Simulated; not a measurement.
Spin states of H2Ti (SMILES [TiH2]), each relaxed with B3LYP-D3(BJ)/def2-TZVP.
State 1 (charge 0, multiplicity 3):
```xyz
3

Ti     0.31062     0.08929     0.43831
H      0.06583    -1.53741    -0.17833
H     -0.40961     1.49550    -0.33040
```
State 2 (charge 0, multiplicity 1):
| atom | x (Å) | y (Å) | z (Å) |
|---|---|---|---|
| Ti | 0.3494 | 0.0980 | 0.4939 |
| H | 0.0274 | -1.4214 | -0.2125 |
| H | -0.4099 | 1.3708 | -0.3518 |

Singlets are restricted, other states unrestricted; no spin–orbit coupling, no relativity up to Kr; see below for the cores. The largest T1 diagnostic is 0.116.

Programs: an electronic-structure code (Gaussian orbitals).

Question: Estimate the energy of the multiplicity-1 state less that of the multiplicity-3 state that CAM-B3LYP/def2-TZVPP returns for this input.

Answer: 29.1 kcal/mol

Question: Estimate the energy of the multiplicity-1 state less that of the multiplicity-3 state that B3LYP/def2-TZVPP returns for this input.

Answer: 27.2 kcal/mol

Question: Predict the energy of the multiplicity-1 state less that of the multiplicity-3 state from PBE/def2-TZVPP.

Answer: 26.2 kcal/mol

The program is a first-principles code.
